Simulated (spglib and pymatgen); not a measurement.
LiAu$_{3}$: a form to analyse

```cif
data_Au6Li2
_chemical_formula_sum 'Li2 Au6'
_space_group_name_H-M_alt 'P63/mmc'
_space_group_IT_number 194
_space_group_name_Hall '-P 6c 2c'
_cell_length_a 5.60583
_cell_length_b 5.60583
_cell_length_c 4.81232
_cell_angle_alpha 90.000
_cell_angle_beta 90.000
_cell_angle_gamma 120.000
loop_
_atom_site_label
_atom_site_type_symbol
_atom_site_symmetry_multiplicity
_atom_site_Wyckoff_symbol
_atom_site_fract_x
_atom_site_fract_y
_atom_site_fract_z
_atom_site_occupancy
Li1 Li 2 d 0.66667 0.33333 0.25000 1
Au1 Au 6 h 0.16853 0.33707 0.25000 1
```

Q: Which lines does a powder of this crystal give with neutron radiation (λ = 1.5401 Å)?

A: Simulated powder pattern, neutron, λ = 1.5401 Å (kinematic, ideal powder, no thermal factors, coherent scattering alone; the 30 strongest lines at most, above 1 %, up to 2θ = 90°):

```json
[
 {"2θ (°)": "18.25", "I/Imax (%)": "14", "hkl": "(1 0 -1 0)"},
 {"2θ (°)": "26.04", "I/Imax (%)": "51", "hkl": "(1 0 -1 1)"},
 {"2θ (°)": "31.89", "I/Imax (%)": "22", "hkl": "(1 1 -2 0)"},
 {"2θ (°)": "36.99", "I/Imax (%)": "21", "hkl": "(2 0 -2 0)"},
 {"2θ (°)": "37.33", "I/Imax (%)": "27", "hkl": "(0002)"},
 {"2θ (°)": "41.62", "I/Imax (%)": "100", "hkl": "(2 0 -2 1)"},
 {"2θ (°)": "41.85", "I/Imax (%)": "6.0", "hkl": "(1 0 -1 2)"},
 {"2θ (°)": "49.63", "I/Imax (%)": "6.5", "hkl": "(2 1 -3 0)"},
 {"2θ (°)": "49.89", "I/Imax (%)": "20", "hkl": "(1 1 -2 2)"},
 {"2θ (°)": "53.38", "I/Imax (%)": "25", "hkl": "(2 1 -3 1)"},
 {"2θ (°)": "53.57", "I/Imax (%)": "22", "hkl": "(2 0 -2 2)"},
 {"2θ (°)": "56.83", "I/Imax (%)": "8.2", "hkl": "(3 0 -3 0)"},
 {"2θ (°)": "60.74", "I/Imax (%)": "12", "hkl": "(1 0 -1 3)"},
 {"2θ (°)": "63.71", "I/Imax (%)": "8.8", "hkl": "(2 1 -3 2)"},
 {"2θ (°)": "66.66", "I/Imax (%)": "31", "hkl": "(2 2 -4 0)"},
 {"2θ (°)": "69.77", "I/Imax (%)": "2.6", "hkl": "(3 1 -4 0)"},
 {"2θ (°)": "69.98", "I/Imax (%)": "12", "hkl": "(3 0 -3 2)"},
 {"2θ (°)": "70.26", "I/Imax (%)": "44", "hkl": "(2 0 -2 3)"},
 {"2θ (°)": "72.86", "I/Imax (%)": "18", "hkl": "(3 1 -4 1)"},
 {"2θ (°)": "78.76", "I/Imax (%)": "6.3", "hkl": "(4 0 -4 0)"},
 {"2θ (°)": "78.97", "I/Imax (%)": "50", "hkl": "(2 2 -4 2)"},
 {"2θ (°)": "79.23", "I/Imax (%)": "14", "hkl": "(2 1 -3 3)"},
 {"2θ (°)": "79.59", "I/Imax (%)": "8.3", "hkl": "(0004)"},
 {"2θ (°)": "81.74", "I/Imax (%)": "36", "hkl": "(4 0 -4 1)"},
 {"2θ (°)": "81.89", "I/Imax (%)": "4.3", "hkl": "(3 1 -4 2)"},
 {"2θ (°)": "82.51", "I/Imax (%)": "2.2", "hkl": "(1 0 -1 4)"},
 {"2θ (°)": "87.48", "I/Imax (%)": "1.3", "hkl": "(3 2 -5 0)"},
 {"2θ (°)": "88.30", "I/Imax (%)": "9.3", "hkl": "(1 1 -2 4)"}
]
```

Structure: Materials Project mp-1185333, relaxed with DFT. Worked out with spglib and pymatgen to 0.01 Å.
